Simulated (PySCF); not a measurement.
Gas-phase reaction: 4 AlH + 4 HCl → 2 AlHCl2 + Al2H6

Energies from PySCF, thermal terms from the rigid-rotor harmonic-oscillator model, ideal gas at 1 bar. † marks an energy on the PBE0/def2-TZVP geometry and frequencies; other levels use their own. 6-31G* has spherical d functions here. All species are closed-shell singlets. B3LYP is the form with VWN-RPA correlation. AlHCl2, Al2H6: computed as isolated molecules; such fragments, hydroxides, amides, oligomers or adducts are transient or little studied in the gas. The harmonic model lacks anharmonicity and excited electronic states, which grow with temperature; levels with a mode under 35 cm⁻¹ are left out.

| level | ΔE electronic, kJ | ΔH°(298 K), kJ | ΔS°(298 K), J/K | ΔG°(600 K), kJ |
|---|---|---|---|---|
| B3LYP/6-31G* | -1236 | -1205 | -646 | -817 |
| HF/6-31G* | -1238 | -1208 | -650 | -816 |
| HF/def2-TZVP† | -1221 | -1192 | -645 | -804 |
| M06-2X/def2-TZVP† | -1266 | -1237 | -645 | -849 |
| PBE/def2-TZVP† | -1238 | -1209 | -645 | -821 |
| PBE0/def2-SVP† | -1310 | -1281 | -645 | -893 |
| PBE0/def2-TZVP | -1279 | -1250 | -645 | -862 |
| LDA/def2-TZVP† | -1350 | -1321 | -645 | -933 |
| ωB97M-V/def2-TZVP† | -1260 | -1231 | -645 | -843 |
| ωB97X-V/def2-TZVP† | -1321 | -1292 | -645 | -904 |
ΔH° is lowest at LDA/def2-TZVP† and highest at HF/def2-TZVP†. No reference value is set beside these.
